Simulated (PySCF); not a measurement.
Gas-phase reaction: 2 Sn(OH)2 → SnO + SnH4 + 3 O

Method: PySCF energies (xtb for GFN2) plus ideal-gas RRHO corrections (1 bar). † marks an energy on the PBE0/def2-TZVP geometry and frequencies; other levels use their own. CCSD(T) freezes the core. Open shells (unrestricted): O (multiplicity 3); the rest are closed-shell singlets. GFN2 has no spin-polarisation term. Spin-orbit splitting is ignored; it lowers the true energy and changes the entropy of O. B3LYP is the form with VWN-RPA correlation. Sn: scalar-relativistic def2 core potential, no spin-orbit coupling. Sn(OH)2: computed as isolated molecules; such fragments, hydroxides, amides, oligomers or adducts are transient or little studied in the gas. CCSD(T) isn't extrapolated to the basis-set limit. Warning, large T1 diagnostic: SnO (CCSD(T)/def2-TZVPP†).

```
level                ΔH°(298 K), kJ
-------------------  --------------
B3LYP/def2-TZVP†                  ?
CCSD(T)/def2-TZVPP†            1609
GFN2-xTB                       2734
M06-2X/def2-TZVP†                 ?
PBE/def2-SVP                      ?
PBE/def2-TZVP†                 1753
LDA/def2-TZVP†                 2035
```

Problem. What belongs in the gaps?

Solution. 
- B3LYP/def2-TZVP†, ΔH°(298 K), kJ: 1655
- M06-2X/def2-TZVP†, ΔH°(298 K), kJ: 1748
- PBE/def2-SVP, ΔH°(298 K), kJ: 1720
